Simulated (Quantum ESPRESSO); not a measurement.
## LiMnSe2: which magnetic order is lowest

Aim: find out which collinear order of LiMnSe2 costs least.

Calculated with Quantum ESPRESSO 7.5; LDA with U = 3.2 eV on Mn d (ortho-atomic projectors); plane waves with GBRV 1.5 LDA potentials, no spin-orbit coupling.

## 1. The structure

It takes space group P3m1 (No. 156, trigonal). Conventional cell: a = 3.993 Å, b = 3.993 Å, c = 6.571 Å, α = 90.00°, β = 90.00°, γ = 120.00°. Nearest to Li lie 6 Se at 2.56 to 3.16 Å. Nearest to Mn lie 4 Se at 2.31 to 2.51 Å. Nearest to Se lie 1 Mn at 2.31 Å and 3 Li at 2.56 Å. Nearest to Se lie 3 Mn at 2.51 Å and 3 Li at 3.16 Å. Farther neighbours and most contacts between anions are not listed.

The cell comes from Materials Project 2023-11-01, a database of computed structures, and need not be the stable phase.

## 2. Run 1 (ferro +)

The signs are those of the starting moments on the seeded atoms, the atoms that are given a moment.

pw.in reads:

```
&CONTROL
  calculation = 'scf'
  prefix = 'pwscf'
  outdir = './tmp'
  pseudo_dir = './pseudo'
  disk_io = 'nowf'
/
&SYSTEM
  ibrav = 0
  celldm(1) = 8
  nat = 4
  ntyp = 3
  ecutwfc = 40
  ecutrho = 280
  nbnd = 25
  occupations = 'smearing'
  smearing = 'fd'
  degauss = 0.00367493
  nspin = 2
  starting_magnetization(1) = 0
  starting_magnetization(2) = 0.3
  starting_magnetization(3) = 0
/
&ELECTRONS
  conv_thr = 8d-09
  electron_maxstep = 150
  mixing_beta = 0.3
/
ATOMIC_SPECIES
Li      6.9400 li_lda_v1.4.uspp.F.UPF
Mn     54.9380 mn_lda_v1.5.uspp.F.UPF
Se     78.9710 se_lda_v1.uspp.F.UPF
CELL_PARAMETERS alat
   0.9433092554632    0.0000000000000    0.0000000000000
  -0.4716546277316    0.8169297788492    0.0000000000000
   0.0000000000000    0.0000000000000    1.5522189128257
ATOMIC_POSITIONS crystal
Li      0.0000000000    0.0000000000    0.8227000000
Mn      0.3333333300    0.6666666700    0.3416460000
Se      0.3333333300    0.6666666700    0.9905950000
Se      0.6666666700    0.3333333300    0.4932590000
K_POINTS automatic
6 6 6 0 0 0
HUBBARD {ortho-atomic}
U Mn-3d 3.2000
```

Started as:

```bash
OMP_NUM_THREADS=1 mpirun -n 2 pw.x -nk 2 -in pw.in > pw.out
```

Output:

```text
Program PWSCF v.7.5 starts

     Message from routine setup:
     using ibrav=0 with symmetry is DISCOURAGED, use correct ibrav instead

     K-points division:     npool     =       2
     Subspace diagonalization in iterative solution of the eigenvalue problem:

     G-vector sticks info
     --------------------
     sticks:   dense  smooth     PW     G-vecs:    dense   smooth      PW
     Sum        1099     637    199                48373    20929    3429

     Using Slab Decomposition

     bravais-lattice index     =            0
     lattice parameter (alat)  =       8.0000  a.u.
     unit-cell volume          =     612.4375 (a.u.)^3
     number of atoms/cell      =            4
     number of atomic types    =            3
     number of electrons       =        30.00
     number of Kohn-Sham states=           25
     kinetic-energy cutoff     =      40.0000  Ry
     charge density cutoff     =     280.0000  Ry
     scf convergence threshold =      8.0E-09
     mixing beta               =       0.3000
     number of iterations used =            8  plain     mixing
     Exchange-correlation= SLA  PZ   NOGX NOGC
                           (   1   1   0   0   0   0   0)
     Hubbard projectors: ortho-atomic
     Hubbard parameters of DFT+U (Dudarev formulation) in eV:
     U(Mn-3d) =  3.2000

     Internal variables: lda_plus_u =T, lda_plus_u_kind = 0

     Internal variables: orbital_resolved =F, hub_pot_fix =F, apply_U = F

     celldm(1)=   8.000000  celldm(2)=   0.000000  celldm(3)=   0.000000
     celldm(4)=   0.000000  celldm(5)=   0.000000  celldm(6)=   0.000000

     crystal axes: (cart. coord. in units of alat)
               a(1) = (   0.943309   0.000000   0.000000 )
               a(2) = (  -0.471655   0.816930   0.000000 )
               a(3) = (   0.000000   0.000000   1.552219 )

     reciprocal axes: (cart. coord. in units 2 pi/alat)
               b(1) = (  1.060098  0.612048 -0.000000 )
               b(2) = (  0.000000  1.224095  0.000000 )
               b(3) = (  0.000000 -0.000000  0.644239 )

     PseudoPot. # 1 for Li read from file:
     li_lda_v1.4.uspp.F.UPF
     Pseudo is Ultrasoft, Zval =  3.0
     Generated by new atomic code, or converted to UPF format
     Using radial grid of  751 points,  5 beta functions with:
                l(1) =   0
                l(2) =   0
                l(3) =   0
                l(4) =   1
                l(5) =   1
     Q(r) pseudized with 10 coefficients,  rinner =    1.150   1.150   1.150

     PseudoPot. # 2 for Mn read from file:
     mn_lda_v1.5.uspp.F.UPF
     Pseudo is Ultrasoft + core correction, Zval = 15.0
     Generated by new atomic code, or converted to UPF format
     Using radial grid of  859 points,  6 beta functions with:
                l(1) =   0
                l(2) =   0
                l(3) =   1
                l(4) =   1
                l(5) =   2
                l(6) =   2
     Q(r) pseudized with  8 coefficients,  rinner =    0.950   0.950   0.950
                                                       0.950   0.950

     PseudoPot. # 3 for Se read from file:
     se_lda_v1.uspp.F.UPF
     Pseudo is Ultrasoft + core correction, Zval =  6.0
     Generated by new atomic code, or converted to UPF format
     Using radial grid of  877 points,  6 beta functions with:
                l(1) =   0
                l(2) =   0
                l(3) =   1
                l(4) =   1
                l(5) =   2
                l(6) =   2
     Q(r) pseudized with  8 coefficients,  rinner =    1.300   1.300   1.300
                                                       1.300   1.300

     atomic species   valence    mass     pseudopotential
     Li                3.00     6.94000     Li( 1.00)
     Mn               15.00    54.93800     Mn( 1.00)
     Se                6.00    78.97100     Se( 1.00)

     Starting magnetic structure
     atomic species   magnetization
     Li              0.000
     Mn              0.300
     Se              0.000

      6 Sym. Ops. (no inversion) found

   Cartesian axes

     site n.     atom                  positions (alat units)
         1        Li     tau(   1) = (   0.0000000   0.0000000   1.2770105  )
         2        Mn     tau(   2) = (  -0.0000000   0.5446199   0.5303094  )
         3        Se     tau(   3) = (  -0.0000000   0.5446199   1.5376203  )
         4        Se     tau(   4) = (   0.4716546   0.2723099   0.7656459  )

     number of k points=    34  Fermi-Dirac smearing, width (Ry)=  0.0037
                       cart. coord. in units 2pi/alat
        k(    1) = (   0.0000000   0.0000000   0.0000000), wk =   0.0046296
        k(    2) = (   0.0000000   0.0000000   0.1073732), wk =   0.0092593
        k(    3) = (   0.0000000   0.0000000   0.2147463), wk =   0.0092593
        k(    4) = (   0.0000000   0.0000000  -0.3221195), wk =   0.0046296
        k(    5) = (   0.0000000   0.2040159   0.0000000), wk =   0.0277778
        [... 29 further k-points ...]

     Dense  grid:    48373 G-vectors     FFT dimensions: (  45,  45,  72)

     Smooth grid:    20929 G-vectors     FFT dimensions: (  32,  32,  50)

     Check: negative core charge=   -0.000016
     Generating pointlists ...
     new r_m :   0.2491 (alat units)  1.9924 (a.u.) for type    1
     new r_m :   0.2248 (alat units)  1.7982 (a.u.) for type    2
     new r_m :   0.2248 (alat units)  1.7982 (a.u.) for type    3

     Initial potential from superposition of free atoms

     starting charge      29.0491, renormalised to      30.0000

     STARTING HUBBARD OCCUPATIONS:

     =================== HUBBARD OCCUPATIONS ===================
     ------------------------ ATOM    2 ------------------------
     Tr[ns(  2)] (up, down, total) =   5.00000  0.00000  5.00000
     Atomic magnetic moment for atom   2 =   5.00000
     [... lines left out ...]
     Number of occupied Hubbard levels =    5.0000

     Atomic wfc used for Hubbard projectors are orthogonalized

     Starting wfcs are   26 randomized atomic wfcs

     Self-consistent Calculation

     iteration #  1     ecut=    40.00 Ry     beta= 0.30
     Davidson diagonalization with overlap
     ethr =  1.00E-02,  avg # of iterations =  4.7

     =================== HUBBARD OCCUPATIONS ===================
     ------------------------ ATOM    2 ------------------------
     Tr[ns(  2)] (up, down, total) =   3.89673  0.15202  4.04875
     Atomic magnetic moment for atom   2 =   3.74471
     [... lines left out ...]
     Number of occupied Hubbard levels =    4.0488

     total energy              =    -311.02612154 Ry
     estimated scf accuracy    <       3.06563348 Ry

     total magnetization       =     4.00 Bohr mag/cell
     absolute magnetization    =     4.16 Bohr mag/cell

     iteration #  2     ecut=    40.00 Ry     beta= 0.30
     Davidson diagonalization with overlap
     ethr =  1.00E-02,  avg # of iterations =  2.5

     total energy              =    -310.99050908 Ry
     estimated scf accuracy    <       5.83682326 Ry

     total magnetization       =     2.71 Bohr mag/cell
     absolute magnetization    =     2.83 Bohr mag/cell

     iteration #  3     ecut=    40.00 Ry     beta= 0.30
     Davidson diagonalization with overlap
     ethr =  1.00E-02,  avg # of iterations =  1.0

     total energy              =    -311.86748670 Ry
     estimated scf accuracy    <       0.47829691 Ry

     total magnetization       =     4.00 Bohr mag/cell
     absolute magnetization    =     4.52 Bohr mag/cell

     [... further iterations left out ...]

     iteration # 12     ecut=    40.00 Ry     beta= 0.30
     Davidson diagonalization with overlap
     ethr =  1.39E-08,  avg # of iterations =  3.2

     negative rho (up, down):  0.000E+00 8.224E-05

     total energy              =    -311.89065950 Ry
     estimated scf accuracy    <       0.00000037 Ry

     total magnetization       =     4.01 Bohr mag/cell
     absolute magnetization    =     4.99 Bohr mag/cell

     iteration # 13     ecut=    40.00 Ry     beta= 0.30
     Davidson diagonalization with overlap
     ethr =  1.24E-09,  avg # of iterations =  5.4

     negative rho (up, down):  0.000E+00 8.238E-05

     total energy              =    -311.89065987 Ry
     estimated scf accuracy    <       0.00000005 Ry

     total magnetization       =     4.01 Bohr mag/cell
     absolute magnetization    =     4.99 Bohr mag/cell

     iteration # 14     ecut=    40.00 Ry     beta= 0.30
     Davidson diagonalization with overlap
     ethr =  1.78E-10,  avg # of iterations =  4.4

     negative rho (up, down):  0.000E+00 8.238E-05

     total energy              =    -311.89065990 Ry
     estimated scf accuracy    <       0.00000001 Ry

     total magnetization       =     4.01 Bohr mag/cell
     absolute magnetization    =     4.99 Bohr mag/cell

     iteration # 15     ecut=    40.00 Ry     beta= 0.30
     Davidson diagonalization with overlap
     ethr =  4.35E-11,  avg # of iterations =  3.1

     negative rho (up, down):  0.000E+00 8.236E-05

     Magnetic moment per site  (integrated on atomic sphere of radius R)
     atom   1 (R=0.249)  charge=  2.3071  magn= -0.0035
     atom   2 (R=0.225)  charge= 12.7440  magn=  3.9608
     atom   3 (R=0.225)  charge=  3.2057  magn= -0.2015
     atom   4 (R=0.225)  charge=  3.2091  magn= -0.0891

     End of self-consistent calculation

     =================== HUBBARD OCCUPATIONS ===================
     ------------------------ ATOM    2 ------------------------
     Tr[ns(  2)] (up, down, total) =   4.84777  0.48120  5.32897
     Atomic magnetic moment for atom   2 =   4.36657
     [... lines left out ...]
     Number of occupied Hubbard levels =    5.3290

     [... lines left out ...]
     the Fermi energy is     4.2578 ev

!    total energy              =    -311.89065991 Ry
     estimated scf accuracy    <          6.4E-10 Ry
     smearing contrib. (-TS)   =      -0.00137258 Ry
     internal energy E=F+TS    =    -311.88928732 Ry

     The total energy is F=E-TS. E is the sum of the following terms:
     one-electron contribution =    -202.26800905 Ry
     hartree contribution      =     107.18220745 Ry
     xc contribution           =     -88.08741566 Ry
     ewald contribution        =    -128.78330127 Ry
     Hubbard energy            =       0.06723121 Ry

     total magnetization       =     4.01 Bohr mag/cell
     absolute magnetization    =     4.99 Bohr mag/cell

     convergence has been achieved in  15 iterations

=------------------------------------------------------------------------------=
   JOB DONE.
=------------------------------------------------------------------------------=
```

It took 58 s on 2 MPI ranks of Arm Neoverse V1, shared host; peak memory 0.42 GiB; 1.9 min of CPU time.

Spin moment in the atom's sphere by atom:

```
atom  spin moment in the atom's sphere (μB)
 Li1                                   0.00
 Mn2                                   3.96
 Se3                                  -0.20
 Se4                                  -0.09
```

Read from the output:

* smearing term TS: 0.01867 eV
* magnetization: 4.01 μB
* absolute magnetization: 4.989 μB
* final state: ferromagnetic

(Part 1 of 3 ends here.)

[Logs and program files are shortened in this print: banners, set-up blocks, solver, clock and traceback lines can be left out without a mark of their own.]

[Logs are printed without paths, hosts, clocks, repeated set-up lines and the standing remarks that a program may print on its own settings, such as how far it seeks lower states.]

[Hosts, paths, dates, database ids (printed as entryN), source tags and the programs' standing remarks are cut or masked in the printed files.]

[Where a cell is said to come from a database of computed structures, the database is the Materials Project.]
